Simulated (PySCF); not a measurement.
Gas-phase reaction: 2 SiF2(OH)2 + 2 H2O = 2 SiHF2 + 3 H2O2

Energies from PySCF (xtb for GFN2), thermal terms from the rigid-rotor harmonic-oscillator model, ideal gas at 1 bar. † marks an energy on the PBE0/def2-TZVP geometry and frequencies; other levels use their own. CCSD(T) freezes the core. 6-31G* has spherical d functions here. Open shells (unrestricted): SiHF2 (multiplicity 2); the rest are closed-shell singlets. GFN2 has no spin-polarisation term. B3LYP is the form with VWN-RPA correlation. SiF2(OH)2, SiHF2: computed as isolated molecules; such fragments, hydroxides, amides, oligomers or adducts are transient or little studied in the gas. CCSD(T) isn't extrapolated to the basis-set limit. Warning, point group unlike the PBE0 one: H2O2 (GFN2-xTB).

```
level                ΔH°(298 K), kJ
-------------------  --------------
B3LYP/6-31G*                      …
CCSD(T)/def2-SVP†                 …
CCSD(T)/def2-TZVPP†            1845
GFN2-xTB                       1534
HF/6-31G*                      1753
HF/def2-TZVP†                  1840
PBE/def2-SVP                   1610
PBE0/def2-SVP†                 1698
r2SCAN/def2-TZVP†              1789
LDA/def2-TZVP†                    …
ωB97X-V/def2-TZVP†                …
```

Q: Fill in the missing entries.

A: 
- B3LYP/6-31G*, ΔH°(298 K), kJ: 1653
- CCSD(T)/def2-SVP†, ΔH°(298 K), kJ: 1731
- LDA/def2-TZVP†, ΔH°(298 K), kJ: 1802
- ωB97X-V/def2-TZVP†, ΔH°(298 K), kJ: 1797
